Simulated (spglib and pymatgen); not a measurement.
Space group P2₁/c (No. 14); a = 5.6102 Å, b = 4.6898 Å, c = 10.5047 Å, α = γ = 90.00°, β = 96.87°

```
atom  site  symmetry       x       y       z
----  ----  --------  ------  ------  ------
Li      2a        -1  0.0000  0.0000  0.0000
V       2d        -1  0.5000  0.0000  0.5000
V       4e         1  0.7309  0.0166  0.2473
O       4e         1  0.5180  0.3144  0.1717
F       4e         1  0.2783  0.3040  0.4240
F       4e         1  0.2256  0.7040  0.0752
F       4e         1  0.0193  0.2136  0.1814
```

Question: Which lines does a powder of this crystal give with Cu Kα1 radiation (λ = 1.54056 Å)?

Answer: Simulated powder pattern, Cu Kα1, λ = 1.54056 Å (kinematic, ideal powder, no thermal factors, no anomalous dispersion; the 30 strongest lines at most, above 1 %, up to 2θ = 90°):

```csv
2θ (°),I/Imax (%),hkl
15.90,18,(100)
16.99,10,(002)
20.75,13,(011)
21.89,5.6,(-1 0 2)
25.61,8.5,(-1 1 1)
26.87,100,(111)
32.02,4.4,(013)
34.37,11,(004)
34.49,20,(-1 1 3)
34.62,8.8,(-2 0 2)
39.43,6.4,(211)
39.51,22,(014)
39.74,21,(-2 1 2)
41.76,4.7,(120)
43.10,5.4,(121)
43.13,5.9,(212)
52.37,17,(115)
52.44,16,(024)
52.62,17,(-2 2 2)
52.73,16,(-3 1 1)
55.39,23,(222)
59.14,13,(-2 0 6)
65.96,6.1,(-1 1 7)
66.28,5.9,(-3 1 5)
66.70,6.8,(206)
66.88,13,(-1 3 3)
67.17,6.6,(400)
85.07,5.5,(028)
85.65,4.7,(-4 2 4)
88.40,4.5,(333)
```

The structure is the DFT-relaxed one (GGA, GGA+U or r2SCAN) of Materials Project entry mp-867665. (spglib and pymatgen; tolerance 0.01 Å.)
